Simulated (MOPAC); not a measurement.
Input for MOPAC: AM1 on AlF, a point of a bond scan (R = 2.257 Å).

```
AM1 1SCF PRECISE CHARGE=0 THREADS=1
AlF

Al    -0.00000000 1    -0.00000000 1    -0.68383978 1
F      0.00000000 1     0.00000000 1     1.57283148 1
```

The log:

```
*******************************************************************************
 **                                                                           **
 **                              MOPAC v23.2.5                                **
 **                                                                           **
 *******************************************************************************
 ** MOPAC's Digital Object Identifier: https://doi.org/10.5281/zenodo.6511958 **
 **                                                                           **
 ** Please cite the open-source release paper for use of this MOPAC version:  **
 ** J. E. Moussa and J. J. P. Stewart (2026)                                  **
 ** MOPAC: An open-source semiempirical molecular orbital program             **
 ** J. Open Source Softw., 11(119), 8025, https://doi.org/10.21105/joss.08025 **
 *******************************************************************************

                              AM1 CALCULATION RESULTS

 *******************************************************************************
 *  AM1        - The AM1 Hamiltonian to be used
 *
 *
 *
 *                 CHARGE ON SYSTEM = 0
 *
 *
 *
 *  PRECISE    - TIGHTER CRITERIA TO BE USED
 *  1SCF       - DO 1 SCF AND THEN STOP
 *  THREADS=1  - MULTI-THREADING NOT USED
 *  T=         - A TIME OF 172800.0 SECONDS REQUESTED
 *  DUMP=N     - RESTART FILE WRITTEN EVERY 7200.0 SECONDS REQUESTED
 *******************************************************************************
AM1 1SCF PRECISE CHARGE=0 THREADS=1
 AlF

   ATOM   CHEMICAL          X               Y               Z
  NUMBER   SYMBOL      (ANGSTROMS)     (ANGSTROMS)     (ANGSTROMS)

     1      Al         -0.00000000  *  -0.00000000  *  -0.68383978  *
     2       F          0.00000000  *   0.00000000  *   1.57283148  *



          CARTESIAN COORDINATES

    NO.       ATOM           X           Y           Z

     1        Al         -0.0000     -0.0000     -0.6838
     2         F          0.0000      0.0000      1.5728

  F: (AM1): M.J.S. DEWAR AND E. G. ZOEBISCH, THEOCHEM, 180, 1 (1988).
 Al: (AM1): M. J. S. Dewar, A. J. Holder, Organometallics, 9, 508-511 (1990).

           Empirical Formula: Al F  =     2 atoms



      MOLECULAR POINT GROUP   :   C*v


      RHF CALCULATION, NO. OF DOUBLY OCCUPIED LEVELS = 5


 -------------------------------------------------------------------------------
 AM1 1SCF PRECISE CHARGE=0 THREADS=1
 AlF



     1SCF WAS SPECIFIED, SO BFGS WAS NOT USED
     SCF FIELD WAS ACHIEVED


                              AM1 CALCULATION
                                                       MOPAC v23.2.5 Linux




          FINAL HEAT OF FORMATION =         18.94820 KCAL/MOL =      79.27926 KJ/MOL


          COSMO AREA              =         86.06 SQUARE ANGSTROMS
          COSMO VOLUME            =         70.92 CUBIC ANGSTROMS

          IONIZATION POTENTIAL    =          9.463425 EV
          HOMO LUMO ENERGIES (EV) =         -9.463 -0.693
          NO. OF FILLED LEVELS    =          5
          MOLECULAR WEIGHT        =         45.9799         POINT GROUP:  C*v

          MOLECULAR DIMENSIONS (Angstroms)

            Atom       Atom       Distance
            F     2   Al     1     2.25667
            F     2   Al     1     0.00000
           Al     1    F     2     0.00000


          SCF CALCULATIONS        =          1





   ATOM   CHEMICAL          X               Y               Z
  NUMBER   SYMBOL      (ANGSTROMS)     (ANGSTROMS)     (ANGSTROMS)

     1      Al         -0.00000000  *  -0.00000000  *  -0.68383978  *
     2       F          0.00000000  *   0.00000000  *   1.57283148  *

                             CARTESIAN COORDINATES

   1   Al       -0.000000000    -0.000000000    -0.683839780
   2    F        0.000000000     0.000000000     1.572831480


           Empirical Formula: Al F  =     2 atoms



      MOLECULAR POINT GROUP   :   C*v


                  EIGENVALUES
 -41.49906 -12.26769 -11.03956 -11.03956  -9.46342  -0.69316  -0.69316   1.48038


              NET ATOMIC CHARGES AND DIPOLE CONTRIBUTIONS

  ATOM NO.   TYPE          CHARGE      No. of ELECS.   s-Pop       p-Pop
    1         Al           0.528090        2.4719     1.91663     0.55528
    2          F          -0.528090        7.5281     1.97111     5.55698
 DIPOLE           X         Y         Z       TOTAL
 POINT-CHG.     0.000     0.000    -5.724     5.724
 HYBRID        -0.000     0.000     2.336     2.336
 SUM           -0.000     0.000    -3.388     3.388


          ATOMIC ORBITAL ELECTRON POPULATIONS

     Atom    s        px        py        pz
    1 Al   1.91663   0.04324   0.04324   0.46880
    2  F   1.97111   1.95676   1.95676   1.64346

 **********************
 *                    *
 * JOB ENDED NORMALLY *
 *                    *
 **********************




 == MOPAC DONE ==
```

The run finished.

Cost: around 0.010 core-seconds (rough).
